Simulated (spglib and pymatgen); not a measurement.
```
CELL_PARAMETERS angstrom
     -2.30156     2.30156     7.75389
      2.30156    -2.30156     7.75389
      2.30156     2.30156    -7.75389
ATOMIC_POSITIONS crystal
  Cs 0.64806 0.64806 0.00000
  Cs 0.35194 0.35194 0.00000
  Ca 0.00000 0.00000 0.00000
  H  0.85148 0.85148 0.00000
  H  0.14852 0.14852 0.00000
  H  0.00000 0.50000 0.50000
  H  0.50000 0.00000 0.50000
```

### Question
Compute the reciprocal basis b1, b2, b3 (a_i·b_j = 2π δ_ij).

### Answer
rows in 1/Å:
```
0.0000  1.3650  0.4052
1.3650  0.0000  0.4052
1.3650  1.3650  0.0000
```

Zone volume 1.510 Å⁻³.

### Question
Reduce the Γ-centred 8×8×8 Monkhorst–Pack mesh by symmetry and time reversal: how many points are left?

### Answer
59 of 512.

Coordinates from mp-697133 of the Materials Project (computed, not measured). (spglib and pymatgen; tolerance 0.01 Å.)
